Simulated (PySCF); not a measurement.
Gas-phase reaction: H2Te + 4 F ⇌ TeF4 + 2 H

Method: PySCF energies plus ideal-gas RRHO corrections (1 bar). † marks an energy on the PBE0/def2-TZVP geometry and frequencies; other levels use their own. MP2 and CCSD(T) freeze the core. Open shells (unrestricted): F (multiplicity 2, electronic degeneracy 6), H (multiplicity 2); the rest are closed-shell singlets. Spin-orbit splitting is ignored; it lowers the true energy and changes the entropy of F. Te: scalar-relativistic def2 core potential, no spin-orbit coupling. MP2 isn't extrapolated to the basis-set limit; its ΔH°(298 K) is -813.0 kJ in def2-SVP and -964.8 kJ in def2-TZVPP. CCSD(T) isn't extrapolated to the basis-set limit; its ΔH°(298 K) is -676.2 kJ in def2-SVP and -830.5 kJ in def2-TZVPP. The harmonic model lacks anharmonicity and excited electronic states, which grow with temperature; levels with a mode under 35 cm⁻¹ are left out.

```tsv
level	ΔE electronic, kJ	ΔH°(298 K), kJ	ΔS°(298 K), J/K	ΔG°(2500 K), kJ
CCSD(T)/def2-TZVPP†	-818	-830	-313	-95
MP2/def2-SVP†	-800	-813	-313	-78
PBE/def2-TZVP†	-1006	-1019	-313	-283
PBE0/def2-QZVP†	-898	-911	-313	-176
PBE0/def2-SVP†	-767	-780	-313	-45
PBE0/def2-TZVP	-871	-884	-313	-149
ωB97X-V/def2-TZVP†	-895	-908	-313	-173
```
ΔH° is lowest at PBE/def2-TZVP† and highest at PBE0/def2-SVP†. No reference value is set beside these.
